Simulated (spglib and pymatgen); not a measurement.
Space group Cmcm (No. 63); a = 3.973 Å, b = 10.302 Å, c = 5.689 Å, α = β = γ = 90.00°

```
atom  site  symmetry       x       y       z
----  ----  --------  ------  ------  ------
Dy      4c       m2m  0.0000  0.6948  0.2500
Al      4a     2/m..  0.0000  0.0000  0.0000
Si      4c       m2m  0.0000  0.4010  0.2500
```

In the conventional cell, repeated periodically, the Al atom at (0.0000, 0.0000, 0.0000) of the first cell is replaced by Sc; no atom relaxes.

**Question.** What space group results, and how do the sites split?

**Answer.** Monoclinic, point group 2/m (order 4, from 8), Pearson symbol mP12. Geometry alone; nothing is said of energy. Sites in one of the equivalent settings:

Space group P2/m (No. 10); a = 5.6893 Å, b = 3.9726 Å, c = 10.3020 Å, α = β = γ = 90.00°

```tsv
atom	site	symmetry	x	y	z
Dy	2m	m	0.2500	0.0000	0.6948
Dy	2n	m	0.2500	0.5000	0.1948
Al	1d	2/m	0.5000	0.0000	0.0000
Sc	1a	2/m	0.0000	0.0000	0.0000
Si	2n	m	0.7500	0.5000	0.0990
Si	2m	m	0.2500	0.0000	0.4010
Al	1h	2/m	0.5000	0.5000	0.5000
Al	1f	2/m	0.0000	0.5000	0.5000
```

The structure is the DFT-relaxed one (GGA, GGA+U or r2SCAN) of Materials Project entry mp-1206330. Worked out with spglib and pymatgen to 0.01 Å.
